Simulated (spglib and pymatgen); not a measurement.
Rb₂Ti(SiO₃)₃ structure problem

Given:

```
CELL_PARAMETERS angstrom
      7.00225     0.00000     0.00000
     -3.50112     6.06413     0.00000
      0.00000     0.00000    10.10434
ATOMIC_POSITIONS crystal
  Rb 0.66667 0.33333 0.94000
  Rb 0.33333 0.66667 0.06000
  Rb 0.33333 0.66667 0.44000
  Rb 0.66667 0.33333 0.56000
  Ti 0.00000 0.00000 0.00000
  Ti 0.00000 0.00000 0.50000
  Si 0.76164 0.14054 0.25000
  Si 0.23836 0.85946 0.75000
  Si 0.62110 0.76164 0.75000
  Si 0.37890 0.23836 0.25000
  Si 0.85946 0.62110 0.25000
  Si 0.14054 0.37890 0.75000
  O  0.20765 0.96013 0.88703
  O  0.79235 0.03987 0.11297
  O  0.24752 0.20765 0.38703
  O  0.75248 0.79235 0.61297
  O  0.03987 0.24752 0.88703
  O  0.96013 0.75248 0.11297
  O  0.79235 0.03987 0.38703
  O  0.20765 0.96013 0.61297
  O  0.75248 0.79235 0.88703
  O  0.24752 0.20765 0.11297
  O  0.96013 0.75248 0.38703
  O  0.03987 0.24752 0.61297
  O  0.08445 0.58562 0.75000
  O  0.91555 0.41438 0.25000
  O  0.49883 0.08445 0.25000
  O  0.50117 0.91555 0.75000
  O  0.41438 0.49883 0.75000
  O  0.58562 0.50117 0.25000
```

Task: What is the symmetry of this crystal? Give space group, standard cell and sites.

Result: Hexagonal, point group 6/m, Pearson symbol hP30; the primitive cell holds 30 atoms. Sites, in one of the equivalent choices of origin:

Space group P6₃/m (No. 176); a = b = 7.0022 Å, c = 10.1043 Å, α = β = 90.00°, γ = 120.00°

```
atom  site  symmetry       x       y       z
----  ----  --------  ------  ------  ------
Rb      4f       3..  0.3333  0.6667  0.0600
Ti      2b      -3..  0.0000  0.0000  0.0000
Si      6h       m..  0.3789  0.2384  0.2500
O      12i         1  0.2475  0.2077  0.1130
O       6h       m..  0.4988  0.0845  0.2500
```

The structure is the DFT-relaxed one (GGA, GGA+U or r2SCAN) of Materials Project entry mp-17037. Analysis: spglib and pymatgen, 0.01 Å.
